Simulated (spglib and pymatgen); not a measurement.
```yaml
crystal:
  lattice:
    - [0.00000, 3.61223, 3.61223]
    - [3.61223, 0.00000, 3.61223]
    - [3.61223, 3.61223, 0.00000]
  atoms:
    - { symbol: Sr, position: [0.75000, 0.75000, 0.75000] }
    - { symbol: Sr, position: [0.25000, 0.25000, 0.25000] }
    - { symbol: Ir, position: [0.00000, 0.00000, 0.00000] }
```

**Question.** Write the same structure as an XYZ file.

**Answer.** 
```xyz
3
Lattice="0.0000 3.6122 3.6122 3.6122 0.0000 3.6122 3.6122 3.6122 0.0000" Properties=species:S:1:pos:R:3 pbc="T T T"
Sr     5.4183     5.4183     5.4183
Sr     1.8061     1.8061     1.8061
Ir     0.0000     0.0000     0.0000
```

The structure is the DFT-relaxed one (GGA, GGA+U or r2SCAN) of Materials Project entry mp-1062620. (spglib and pymatgen; tolerance 0.01 Å.)
